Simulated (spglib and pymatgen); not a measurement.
# Tb2Fe17C3 structure problem

This cell was written in a non-standard basis with a shifted origin.

```xyz
22
Lattice="-0.4563 2.9773 5.7627 -2.0700 -5.1703 3.3562 7.8939 3.3525 -1.1069" Properties=species:S:1:pos:R:3 pbc="T T T"
C      3.3823     0.5069     3.8177
C     -0.5647    -1.1693     4.3711
C      4.1892     4.5807     5.0209
Fe     1.0127    -0.4549     0.8947
Fe     5.8995     5.3071     4.7811
Fe     2.0216     1.5459     4.5789
Fe     5.1676     0.9381     0.9664
Fe     4.7430    -0.5320     3.0564
Fe    -0.7928     0.3193     7.2525
Fe    -0.2150     0.5960     4.8926
Fe     2.4789     3.8544     5.2608
Fe     3.1541     1.9956     6.6990
Fe     6.8858     2.7886     1.5120
Fe    -2.1420    -1.8837     7.8475
Fe     0.4704     1.4159     2.6930
Fe    -0.9143    -2.9346     3.8498
Fe     3.9246    -0.0565     5.5560
Fe     1.5970     0.0758     6.6689
Fe    -0.1211    -1.7747     6.1233
Fe     2.8400     1.0704     2.0793
Tb     4.9356     2.4617     3.9263
Tb     1.8290    -1.4478     3.7090
```

Problem. Reduce this cell to its standard setting and name the space group.

Solution. Trigonal, point group -3m, Pearson symbol hR22; the primitive cell holds 22 atoms. Sites, in one of the equivalent choices of origin:

Space group R-3m, hexagonal axes (No. 166); a = 8.647 Å, b = 8.647 Å, c = 12.498 Å, α = 90.00°, β = 90.00°, γ = 120.00°

```json
[
 {"atom": "Tb", "site": "6c", "symmetry": "3m", "x": "0.0000", "y": "0.0000", "z": "0.3428"},
 {"atom": "Fe", "site": "9d", "symmetry": ".2/m", "x": "0.5000", "y": "0.5000", "z": "0.5000"},
 {"atom": "Fe", "site": "18f", "symmetry": ".2", "x": "0.0000", "y": "0.2833", "z": "0.0000"},
 {"atom": "Fe", "site": "18h", "symmetry": ".m", "x": "0.5042", "y": "0.0083", "z": "0.1524"},
 {"atom": "Fe", "site": "6c", "symmetry": "3m", "x": "0.0000", "y": "0.0000", "z": "0.0953"},
 {"atom": "C", "site": "9e", "symmetry": ".2/m", "x": "0.0000", "y": "0.5000", "z": "0.0000"}
]
```

Structure: Materials Project mp-1191539, relaxed with DFT. Worked out with spglib and pymatgen to 0.01 Å.
